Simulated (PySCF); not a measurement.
Gas-phase reaction: 2 BI3 + 6 F → 3 I2 + 2 BF3

Energies from PySCF, thermal terms from the rigid-rotor harmonic-oscillator model, ideal gas at 1 bar. † marks an energy on the PBE0/def2-TZVP geometry and frequencies; other levels use their own. CCSD(T) freezes the core. Open shells (unrestricted): F (multiplicity 2); the rest are closed-shell singlets. Spin-orbit splitting is ignored; it lowers the true energy and changes the entropy of F. B3LYP is the form with VWN-RPA correlation. I: scalar-relativistic def2 core potential, no spin-orbit coupling. CCSD(T) isn't extrapolated to the basis-set limit.

| level | ΔH°(298 K), kJ |
|---|---|
| B3LYP/def2-TZVP† | -2600 |
| CCSD(T)/def2-TZVPP† | ? |
| HF/def2-TZVP† | -1933 |
| PBE/def2-TZVP† | -2644 |
| PBE0/def2-TZVP | ? |
| r2SCAN/def2-TZVP† | ? |
| ωB97M-V/def2-TZVP† | -2581 |

Fill in the missing entries.


- CCSD(T)/def2-TZVPP†, ΔH°(298 K), kJ: -2481
- PBE0/def2-TZVP, ΔH°(298 K), kJ: -2524
- r2SCAN/def2-TZVP†, ΔH°(298 K), kJ: -2557
